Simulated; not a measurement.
The volume per atom in a series of structures.

Cell A: NiSi (P2₁3), 8 atoms in the cell; this is a cell whose start was taken from, or built on, an entry of a structure database, and that this text hasn't matched to a measured one; spin state with PBE: no moments, k-point mesh 8×8×8 on the run's own vectors.
```yaml
crystal:
  lattice:
    - [4.51864, 0.00000, 0.00000]
    - [0.00000, 4.51864, 0.00000]
    - [0.00000, 0.00000, 4.51864]
  atoms:
    - { symbol: Si, position: [0.65345, 0.15345, 0.34655] }
    - { symbol: Si, position: [0.84655, 0.84655, 0.84655] }
    - { symbol: Si, position: [0.15345, 0.34655, 0.65345] }
    - { symbol: Si, position: [0.34655, 0.65345, 0.15345] }
    - { symbol: Ni, position: [0.35084, 0.85084, 0.64916] }
    - { symbol: Ni, position: [0.14916, 0.14916, 0.14916] }
    - { symbol: Ni, position: [0.85084, 0.64916, 0.35084] }
    - { symbol: Ni, position: [0.64916, 0.35084, 0.85084] }
```

Cell B: NiSi (Pnma), 8 atoms in the cell; spin state with PBE: no moments, k-point mesh 10×8×6 on the run's own vectors.
```
CELL_PARAMETERS angstrom
      0.00000    -3.37443     0.00000
     -5.15620     0.00000     0.00000
      0.00000     0.00000    -5.61867
ATOMIC_POSITIONS crystal
  Si 0.25000 0.17876 0.41595
  Si 0.75000 0.82124 0.58405
  Si 0.75000 0.32124 0.91595
  Si 0.25000 0.67876 0.08405
  Ni 0.75000 0.49173 0.31152
  Ni 0.25000 0.50827 0.68848
  Ni 0.25000 0.00827 0.81152
  Ni 0.75000 0.99173 0.18848
```

Plane-wave PAW calculations with the program, its PAW set soft_1. Each column's cells are at rest at that level. The structures are the rest points that the relaxations reached, not proven lowest. The meshes named are those of the closing points.

Values (Å³):

| system | PBE | r2SCAN (own geometry) |
|---|---|---|
| A | 11.53 | 11.14 |
| B | 12.22 | 11.92 |

With PBE the value of B exceeds that of A by 0.69 Å³. With r2SCAN (own geometry) the value of B exceeds that of A by 0.78 Å³.
